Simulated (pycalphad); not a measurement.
CALPHAD calculation (pycalphad, COST 507 light-alloy database (1999)), 1 atm. The database dates from 1999; later assessments differ in places, in temperatures and in the compounds included. Diffusion is slow at the low end, where real alloys seldom reach equilibrium.

Problem. How does the equilibrium phase assembly of Ti-0.3051Al (wt.%) change on cooling from 1827 °C to 252 °C?

Solution. 
```
T (°C)  phases above  phases below
------  ------------  ------------
1669.7        liquid  bcc + liquid
1669.4  bcc + liquid           bcc
890.5            bcc     bcc + hcp
887.3      bcc + hcp           hcp
```
Changes were sought between steps of 75 K, so a narrower field can be missed.
